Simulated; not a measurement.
The structure below was handed to an optimiser as a first guess. Ga(Me)3(NH3), multiplicity 3.

```xyz
17

Ga    -0.2910     0.1436     0.2495
C      0.0474     2.1334    -0.0534
H      0.9083     2.2812    -0.7370
H      0.2309     2.6690     0.8177
H     -0.8166     2.6263    -0.5129
C      0.4343    -0.6984     1.9446
H      0.9388    -0.0037     2.5824
H      1.1004    -1.5360     1.8168
H     -0.4175    -1.1433     2.5658
C     -1.8518    -0.7469    -0.7656
H     -2.5858    -0.0195    -1.0771
H     -2.3743    -1.4910    -0.0950
H     -1.5535    -1.2315    -1.6169
N      1.3368    -0.6333    -1.1367
H      1.5139    -1.6584    -1.0148
H      2.2423    -0.1954    -0.9061
H      1.1374    -0.4962    -2.0614
```
Charge 0, spin multiplicity 3.

Problem. Does this structure survive relaxation with B3LYP (VWN5)/def2-TZVP, unrestricted, and what comes out?

Solution. After 63 energy evaluations the energy has fallen by 72.2 kcal/mol and it ends as a complex of C2H9GaN + CH3 (closest contact C2···H16 2.6 Å). Against the intended bonding: No longer counted as bonds: Ga1–C2 (2.04 → 4.87 Å). The end point (C1): very flat minimum (lowest mode 15 cm⁻¹; its symmetry is not resolved).

Final geometry:
```xyz
17

Ga    -0.2423    -1.8337     0.1685
C      0.5681     2.9317    -0.4397
H      1.3729     3.3683    -1.0127
H      0.6998     2.7437     0.6158
H     -0.4077     2.8127    -0.8871
C      0.2873    -1.1785     2.0173
H      0.1257    -0.0984     2.1038
H      1.3314    -1.3963     2.2504
H     -0.3306    -1.6705     2.7720
C     -1.9683    -1.1079    -0.6201
H     -2.0499    -0.0303    -0.4404
H     -2.8228    -1.5923    -0.1419
H     -2.0418    -1.2906    -1.6939
N      1.1951    -0.5623    -1.0275
H      2.1522    -0.7768    -0.7675
H      1.0407     0.4345    -0.8782
H      1.0903    -0.7535    -2.0186
```

At this level the state lies 72.9 kcal/mol above the end found at multiplicity 1. At the end point <S²> = 2.00. Which piece holds the spin is not read from the run. Distances between the pieces and their soft modes are only loosely converged. Bonds are judged by distance (1.2 times the sum of covalent radii, 1.32 for bridging hydrogen, 1.5 where pieces are held stiffly; atoms across a flat four-ring of two O, N, S or halogen bridges, and doubly bridged s-block atoms, are not joined).

The first relaxation and Hessian took roughly 60 core-minutes.
